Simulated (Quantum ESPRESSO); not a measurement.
Worked example: self-consistent single point of VP (Cmcm, 4 atoms in the cell) in Quantum ESPRESSO

Method of the run: revPBE, SSSP 1.1.2 efficiency (PBE) pseudopotentials (plane waves; Quantum ESPRESSO).

Input:

```fortran
&control
   calculation = 'scf'
   prefix = 'scf'
   outdir = './tmp'
   pseudo_dir = './'
   tprnfor = .true.
   tstress = .true.
/
&system
   ibrav = 0
   nat = 4
   ntyp = 2
   ecutwfc = 40
   ecutrho = 320
   occupations = 'smearing'
   smearing = 'cold'
   degauss = 0.019992
   nspin = 2
   starting_magnetization(2) = 0.154
   input_dft = 'revpbe'
/
&electrons
   conv_thr = 1.0d-9
   mixing_beta = 0.3
/
ATOMIC_SPECIES
P     30.9738  P.pbe-n-rrkjus_psl.1.0.0.UPF
V     50.9415  v_pbe_v1.4.uspp.F.UPF
CELL_PARAMETERS angstrom
   1.75675300    -4.64228200     0.00000000
   1.75675300     4.64228200     0.00000000
   0.00000000     0.00000000     3.46206900
ATOMIC_POSITIONS alat
P     0.35392979   -0.11971482    0.17437416
P     0.35392979    0.11971482    0.52312249
V     0.35392979   -0.66357548    0.17437416
V     0.35392979    0.66357548    0.52312249
K_POINTS automatic
7 7 7  0 0 0
```

The program printed (abridged):

```
     Message from routine setup:
     using ibrav=0 with symmetry is DISCOURAGED, use correct ibrav instead
     G-vector sticks info
     --------------------
     sticks:   dense  smooth     PW     G-vecs:    dense   smooth      PW
     Sum        1475     739    243                36887    12989    2445

     bravais-lattice index     =            0
     lattice parameter (alat)  =       9.3798  a.u.
     unit-cell volume          =     381.0698 (a.u.)^3
     number of atoms/cell      =            4
     number of atomic types    =            2
     number of electrons       =        36.00
     number of Kohn-Sham states=           22
     kinetic-energy cutoff     =      40.0000  Ry
     charge density cutoff     =     320.0000  Ry
     scf convergence threshold =      1.0E-09
     mixing beta               =       0.3000
     number of iterations used =            8  plain     mixing
     Exchange-correlation= REVPBE
                           (   1   4   4   4   0   0   0)

     crystal axes: (cart. coord. in units of alat)
               a(1) = (   0.353930  -0.935272   0.000000 )
               a(2) = (   0.353930   0.935272   0.000000 )
               a(3) = (   0.000000   0.000000   0.697497 )

     reciprocal axes: (cart. coord. in units 2 pi/alat)
               b(1) = (  1.412710 -0.534604  0.000000 )
               b(2) = (  1.412710  0.534604 -0.000000 )
               b(3) = ( -0.000000  0.000000  1.433699 )

     ./P.pbe-n-rrkjus_psl.1.0.0.UPF
     Pseudo is Ultrasoft + core correction, Zval =  5.0
     Using radial grid of 1147 points,  6 beta functions with:
     Q(r) pseudized with 0 coefficients

     ./v_pbe_v1.4.uspp.F.UPF
     Pseudo is Ultrasoft + core correction, Zval = 13.0
     Using radial grid of  853 points,  6 beta functions with:
     Q(r) pseudized with  8 coefficients,  rinner =    1.100   1.100   1.100
                                                       1.100   1.100

     atomic species   valence    mass     pseudopotential
     P                 5.00    30.97380     P ( 1.00)
     V                13.00    50.94150     V ( 1.00)

     Starting magnetic structure
     atomic species   magnetization
     P               0.000
     V               0.154

      8 Sym. Ops., with inversion, found ( 4 have fractional translation)

   Cartesian axes

     site n.     atom                  positions (alat units)
         1        P      tau(   1) = (   0.3539298  -0.1197148   0.1743742  )
         2        P      tau(   2) = (   0.3539298   0.1197148   0.5231225  )
         3        V      tau(   3) = (   0.3539298  -0.6635755   0.1743742  )
         4        V      tau(   4) = (   0.3539298   0.6635755   0.5231225  )

     number of k points=    64  Marzari-Vanderbilt smearing, width (Ry)=  0.0200
                       cart. coord. in units 2pi/alat
        k(    1) = (   0.0000000   0.0000000   0.0000000), wk =   0.0029155
        k(    2) = (   0.0000000   0.0000000   0.2048141), wk =   0.0058309
        k(    3) = (   0.0000000   0.0000000   0.4096282), wk =   0.0058309
   [... 61 lines left out ...]

     Dense  grid:    36887 G-vectors     FFT dimensions: (  54,  54,  40)

     Smooth grid:    12989 G-vectors     FFT dimensions: (  40,  40,  30)

     Initial potential from superposition of free atoms

     starting charge      35.9972, renormalised to      36.0000

     negative rho (up, down):  6.699E-04 4.891E-04

     Self-consistent Calculation

     iteration #  1     ecut=    40.00 Ry     beta= 0.30
     Davidson diagonalization with overlap
     ethr =  1.00E-02,  avg # of iterations =  2.5

     Threshold (ethr) on eigenvalues was too large:
     Diagonalizing with lowered threshold

     Davidson diagonalization with overlap
     ethr =  1.49E-04,  avg # of iterations =  5.5

     negative rho (up, down):  5.083E-04 8.853E-04

     total energy              =    -318.29406620 Ry
     estimated scf accuracy    <       0.03498916 Ry

     total magnetization       =     2.86 Bohr mag/cell
     absolute magnetization    =     3.02 Bohr mag/cell

     iteration #  2     ecut=    40.00 Ry     beta= 0.30
     Davidson diagonalization with overlap
     ethr =  9.72E-05,  avg # of iterations =  1.4

     negative rho (up, down):  2.785E-04 2.018E-03

     total energy              =    -318.30384541 Ry
     estimated scf accuracy    <       0.01574951 Ry

     total magnetization       =     2.80 Bohr mag/cell
     absolute magnetization    =     2.97 Bohr mag/cell

     iteration #  3     ecut=    40.00 Ry     beta= 0.30
     Davidson diagonalization with overlap
     ethr =  4.37E-05,  avg # of iterations =  1.8

     negative rho (up, down):  1.082E-04 2.897E-03

     total energy              =    -318.30877072 Ry
     estimated scf accuracy    <       0.00503052 Ry

     total magnetization       =     2.54 Bohr mag/cell
     absolute magnetization    =     2.75 Bohr mag/cell

   [... 16 blocks of this kind left out ...]

     iteration # 20     ecut=    40.00 Ry     beta= 0.30
     Davidson diagonalization with overlap
     ethr =  4.50E-11,  avg # of iterations =  5.8

     negative rho (up, down):  4.835E-04 1.100E-03

     total energy              =    -318.31496251 Ry
     estimated scf accuracy    <          4.0E-09 Ry

     total magnetization       =     0.83 Bohr mag/cell
     absolute magnetization    =     0.89 Bohr mag/cell

     iteration # 21     ecut=    40.00 Ry     beta= 0.30
     Davidson diagonalization with overlap
     ethr =  1.12E-11,  avg # of iterations =  4.8

     negative rho (up, down):  4.835E-04 1.100E-03

     Magnetic moment per site  (integrated on atomic sphere of radius R)
     atom   1 (R=0.174)  charge=  2.2432  magn= -0.0101
     atom   2 (R=0.174)  charge=  2.2432  magn= -0.0101
     atom   3 (R=0.214)  charge= 11.1229  magn=  0.3831
     atom   4 (R=0.214)  charge= 11.1229  magn=  0.3831

     End of self-consistent calculation

     Number of k-points >= 100: set verbosity='high' to print the bands.

     the Fermi energy is    14.5708 ev

!    total energy              =    -318.31496252 Ry
     estimated scf accuracy    <          7.0E-10 Ry
     smearing contrib. (-TS)   =      -0.00220548 Ry
     internal energy E=F+TS    =    -318.31275704 Ry

     The total energy is F=E-TS. E is the sum of the following terms:
     one-electron contribution =    -118.01279282 Ry
     hartree contribution      =      75.50999664 Ry
     xc contribution           =     -48.41800982 Ry
     ewald contribution        =    -227.39195104 Ry

     total magnetization       =     0.83 Bohr mag/cell
     absolute magnetization    =     0.89 Bohr mag/cell

     convergence has been achieved in  21 iterations

     negative rho (up, down):  4.835E-04 1.100E-03

     Forces acting on atoms (cartesian axes, Ry/au):

     atom    1 type  1   force =     0.00000000   -0.15496282   -0.00000000
     atom    2 type  1   force =     0.00000000    0.15496282   -0.00000000
     atom    3 type  2   force =     0.00000000   -0.02863598    0.00000000
     atom    4 type  2   force =     0.00000000    0.02863598   -0.00000000

     Total force =     0.222861     Total SCF correction =     0.000021

     negative rho (up, down):  4.835E-04 1.100E-03
          total   stress  (Ry/bohr**3)                   (kbar)     P=      -79.97
  -0.00118004   0.00000000   0.00000000         -173.59        0.00        0.00
   0.00000000  -0.00132281   0.00000000            0.00     -194.59        0.00
   0.00000000   0.00000000   0.00087203            0.00        0.00      128.28

   JOB DONE.
```

The run converged in 21 iterations.

The starting cell was generated: these elements placed on a structure prototype, without a prior relaxation; it need not be a known phase or ordering of this composition. The moments shrank to a small part of their start, a low-spin state that need not be the lowest. With a pressure of about -8 GPa the cell is away from its equilibrium volume at this level. Forces in this geometry exceed 1 eV/Å.

Cost on one core of a shared machine: roughly 5 min.
